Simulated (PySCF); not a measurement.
Gas-phase reaction: Si2O2 + 4 H2O = 2 SiO(OH)2 + 4 H

Method: PySCF energies (xtb for GFN2) plus ideal-gas RRHO corrections (1 bar). † marks an energy on the PBE0/def2-TZVP geometry and frequencies; other levels use their own. 6-31G* has spherical d functions here. Open shells (unrestricted): H (multiplicity 2); the rest are closed-shell singlets. GFN2 has no spin-polarisation term. Si2O2, SiO(OH)2: computed as isolated molecules; such fragments, hydroxides, amides, oligomers or adducts are transient or little studied in the gas. The harmonic model lacks anharmonicity and excited electronic states, which grow with temperature; levels with a mode under 35 cm⁻¹ are left out. Internal rotation in SiO(OH)2 is treated as a harmonic vibration of one conformer, which makes the entropy rough.

ΔH° and ΔS° at 298 K: GFN2-xTB 410 kJ, 18 J/K; HF/6-31G* 418 kJ, 14 J/K; HF/def2-TZVP† 415 kJ, 17 J/K; M06-2X/def2-TZVP† 595 kJ, 17 J/K.

Q: With the heat capacities included, give log10 K (1 bar) at 800, 1200, 1600, 2000, 2500 K from GFN2-xTB, HF/6-31G*, HF/def2-TZVP†, M06-2X/def2-TZVP†.

A: 
```tsv
T (K)	GFN2-xTB	HF/6-31G*	HF/def2-TZVP†	M06-2X/def2-TZVP†
800	-24.9	-25.6	-25.2	-37.0
1200	-15.2	-15.6	-15.3	-23.2
1600	-10.0	-10.4	-10.1	-16.0
2000	-6.8	-7.1	-6.8	-11.5
2500	-4.1	-4.3	-4.1	-7.8
```
